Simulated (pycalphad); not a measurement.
An equivalent pycalphad script:

```python
from pycalphad import Database, equilibrium, calculate, variables as v
import numpy as np
db = Database('COST507.tdb')
comps = ['AL', 'SN', 'ZN', 'VA']
phases = ['BCT_A5', 'FCC_A1', 'HCP_ZN', 'LIQUID']
eq = equilibrium(db, comps, phases, {v.X('SN'): 0.0192, v.X('ZN'): 0.0027, v.T: np.arange(1100, 349, -40), v.P: 101325, v.N: 1}, output=['HM', 'SM'])
```

CALPHAD calculation (pycalphad, COST 507 light-alloy database (1999)), 1 atm. The database dates from 1999; later assessments differ in places, in temperatures and in the compounds included. Amounts are mole fractions of atoms.

Results at three of the temperatures:

```
T = 1100.00 K, P = 101325 Pa, N = 1 mol of atoms
G = -51609 J/mol, H = 34478 J/mol, S = 78.26 J/(mol K)  (SER reference)
chemical potentials (J/mol): Al -50383, Sn -105080, Zn -115447
phase             fraction      x(Al)      x(Sn)      x(Zn)
LIQUID              1.0000     0.9781     0.0192     0.0027
```

```
T = 740.00 K, P = 101325 Pa, N = 1 mol of atoms
G = -27480 J/mol, H = 12336 J/mol, S = 53.81 J/(mol K)  (SER reference)
chemical potentials (J/mol): Al -26966, Sn -48855, Zn -61678
phase             fraction      x(Al)      x(Sn)      x(Zn)
FCC_A1              0.9768     0.9965   0.000978     0.0026
LIQUID              0.0232     0.2049     0.7869     0.0082
```

```
T = 420.00 K, P = 101325 Pa, N = 1 mol of atoms
G = -12667 J/mol, H = 3119 J/mol, S = 37.59 J/(mol K)  (SER reference)
chemical potentials (J/mol): Al -12445, Sn -22118, Zn -25937
phase             fraction      x(Al)      x(Sn)      x(Zn)
FCC_A1              0.9807     0.9973   3.69e-06     0.0027
BCT_A5              0.0193     0.0031     0.9964   0.000448
```

Changes of the phase set, refined by bisection:

```json
[
 {"T (K)": "920.8", "phases above": "LIQUID", "phases below": "FCC_A1 + LIQUID"},
 {"T (K)": "500.5", "phases above": "FCC_A1 + LIQUID", "phases below": "BCT_A5 + FCC_A1 + LIQUID"},
 {"T (K)": "500.4", "phases above": "BCT_A5 + FCC_A1 + LIQUID", "phases below": "BCT_A5 + FCC_A1"}
]
```

FCC_A1 is fcc; BCT_A5 is bct (Sn).
